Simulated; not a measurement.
DFT, PBE, plane waves, the program's default PAW files: fcc Al, atoms displaced (Al108), 108 atoms. Basis and mesh were picked for this test and aren't claimed converged.

Input for the program:
```yaml
crystal:
  lattice:
    - [12.15, 0.0, 0.0]
    - [0.0, 12.15, 0.0]
    - [0.0, 0.0, 12.15]
  atoms:
    - { symbol: Al, position: [0.000543, 0.999467, 0.001576] }
    - { symbol: Al, position: [0.998518, 0.168639, 0.170836] }
    - { symbol: Al, position: [0.164583, 0.995536, 0.165967] }
    - { symbol: Al, position: [0.164427, 0.166513, 0.998894] }
    - { symbol: Al, position: [0.997874, 0.001453, 0.331257] }
    - { symbol: Al, position: [0.003452, 0.165956, 0.497778] }
    - { symbol: Al, position: [0.164186, 0.999834, 0.500406] }
... (98 lines of coordinates left out) ...
    - { symbol: Al, position: [0.668682, 0.835873, 0.829089] }
    - { symbol: Al, position: [0.83103, 0.672375, 0.834007] }
    - { symbol: Al, position: [0.831387, 0.835889, 0.668852] }
kpoints:
  mp_grid: { grid: [2, 2, 2] }
hamiltonian:
  xc: pbe
  pseudopotentials: { kind: paw }
scf:
  occupations: { method: fermi_dirac, width: 0.1 }
output:
  forces: true
```

The program reports k-points after symmetry: 8, bands at the start: 270, electrons: 324, plane waves at Γ: 35033, cutoff (eV): 420, FFT grid: 90×90×90, symmetry operations: 1.

Hardware: Arm Neoverse V2, 96 cores on 1 socket, no SMT, 1 L3 cache group.

Each time is the median wall time of two to five repeats, run one at a time on the otherwise empty machine; start-up is included. Unless noted, each process is bound to its own block of adjacent cores. The times hold for this build (release build for Arm (Neoverse V2), one process with threads). Scratch files lie in a memory file system.

Started as
```bash
OMP_NUM_THREADS=64 DFT_TIMINGS=1 dft run --backend cpu --threads 64 --max-ram 200GiB --events-out run.ndjson --runs-dir run.runs --progress --plain run.yaml
```
(64 threads, scf.self_checks = low (default)) it takes 6.4 s and 6 SCF iterations.

Question: What happens to the run time with scf.self_checks = high?

Answer: About 9.6 s (2 runs within 1 %): 1.5× as long. As resolved by the program: residual threshold (eV) 1e-06 against 1e-07. Applications of H to a band go from 29486 to 40739. Change in the result: energy under 0.001 meV/atom, forces (largest component) under 0.001 meV/Å.
